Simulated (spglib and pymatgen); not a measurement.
Space group C2/m (No. 12); a = 8.7827 Å, b = 5.6764 Å, c = 8.1075 Å, α = 90.00°, β = 92.62°, γ = 90.00°

| atom | site | symmetry | x | y | z |
|---|---|---|---|---|---|
| Ba | 2c | 2/m | 0.5000 | 0.5000 | 0.5000 |
| Zr | 2a | 2/m | 0.0000 | 0.0000 | 0.0000 |
| As | 4i | m | 0.3649 | 0.0000 | 0.2167 |
| O | 4i | m | 0.2995 | 0.0000 | 0.4092 |
| O | 8j | 1 | 0.4772 | 0.2487 | 0.1937 |
| O | 4i | m | 0.2323 | 0.0000 | 0.0550 |

Question: How many optical modes are there at Γ, of which symmetry, and which show in IR and Raman spectra?

Answer: Point group 2/m, 12 atoms in the primitive cell, 36 modes. Γ = 9Ag + 6Bg + 8Au + 13Bu. Acoustic: Au + 2Bu. IR active: 7Au + 11Bu. Raman active: 9Ag + 6Bg. Silent: none. (Labels as in phonopy's character tables, standard setting.)

Coordinates from mp-1214231 of the Materials Project (computed, not measured). Worked out with spglib and pymatgen to 0.01 Å.
